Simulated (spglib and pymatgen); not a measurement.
# Cs$_{3}$W$_{2}$Cl$_{9}$ in P6₃/mmc

Space group P6₃/mmc (No. 194); a = 7.555 Å, b = 7.555 Å, c = 18.210 Å, α = 90.00°, β = 90.00°, γ = 120.00°

```json
[
 {"atom": "Cs", "site": "4f", "symmetry": "3m.", "x": "0.3333", "y": "0.6667", "z": "0.0723"},
 {"atom": "Cs", "site": "2b", "symmetry": "-6m2", "x": "0.0000", "y": "0.0000", "z": "0.2500"},
 {"atom": "W", "site": "4f", "symmetry": "3m.", "x": "0.6667", "y": "0.3333", "z": "0.1737"},
 {"atom": "Cl", "site": "6h", "symmetry": "mm2", "x": "0.5080", "y": "0.0161", "z": "0.2500"},
 {"atom": "Cl", "site": "12k", "symmetry": ".m.", "x": "0.3638", "y": "0.1819", "z": "0.0978"}
]
```

All Cl atoms are moved by 0.15 Å along [100], the rest is kept.

Q: Which space group has the crystal after this change?

A: Orthorhombic, point group mm2 (order 4, from 24), Pearson symbol oS56. (No energy is implied.) Sites in one of the equivalent settings:

Space group Ama2 (No. 40); a = 18.2101 Å, b = 13.0855 Å, c = 7.5549 Å, α = 90.00°, β = 90.00°, γ = 90.00°

| atom | site | symmetry | x | y | z |
|---|---|---|---|---|---|
| Cs | 8c | 1 | 0.0723 | 0.1667 | 0.5000 |
| Cs | 4b | m.. | 0.2500 | 0.0000 | 0.0000 |
| W | 8c | 1 | 0.1737 | 0.3333 | 0.0000 |
| Cl | 4b | m.. | 0.2500 | 0.4920 | 0.0199 |
| Cl | 4b | m.. | 0.2500 | 0.2540 | 0.2578 |
| Cl | 4b | m.. | 0.7500 | 0.2460 | 0.2819 |
| Cl | 8c | 1 | 0.0978 | 0.4091 | 0.2470 |
| Cl | 8c | 1 | 0.5978 | 0.0909 | 0.2927 |
| Cl | 8c | 1 | 0.0978 | 0.1819 | 0.0199 |

Structure: Materials Project mp-568614, relaxed with DFT. By spglib and pymatgen, symprec 0.01 Å.
